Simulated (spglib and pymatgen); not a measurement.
Space group P4₁2₁2 (No. 92); a = 5.041 Å, b = 5.041 Å, c = 8.435 Å, α = 90.00°, β = 90.00°, γ = 90.00°

```csv
atom,site,symmetry,x,y,z
Sn,4a,..2,0.0109,0.0109,0.5000
F,8b,1,0.1360,0.2666,0.1632
```

### Question
Describe the stacking of atomic layers parallel to (001) and the surface mesh of an ideal cut.

### Answer
Surface mesh 5.041 Å × 5.041 Å, angle 90.0°, area 25.41 Å². The stacking repeats (up to a lateral shift) every 8.435 Å. Layers (atoms within 0.1 Å grouped), per mesh:

```tsv
layer	height (Å)	atoms	formal charge	gap to next (Å)
1	0.00	F	-1	0.64
2	0.64	F	-1	0.73
3	1.38	Sn	+2	0.73
4	2.11	F	-1	0.64
5	2.75	F	-1	0.73
6	3.49	Sn	+2	0.73
7	4.22	F	-1	0.64
8	4.86	F	-1	0.73
9	5.59	Sn	+2	0.73
10	6.33	F	-1	0.64
11	6.97	F	-1	0.73
12	7.70	Sn	+2	0.73
```

With formal charges Sn +2, F -1: the layers are charged, but a repeat unit that starts at layer 5 has no dipole, Tasker type II (non-polar for that cut).

The structure is the DFT-relaxed one (GGA, GGA+U or r2SCAN) of Materials Project entry mp-7457. By spglib and pymatgen, symprec 0.01 Å.
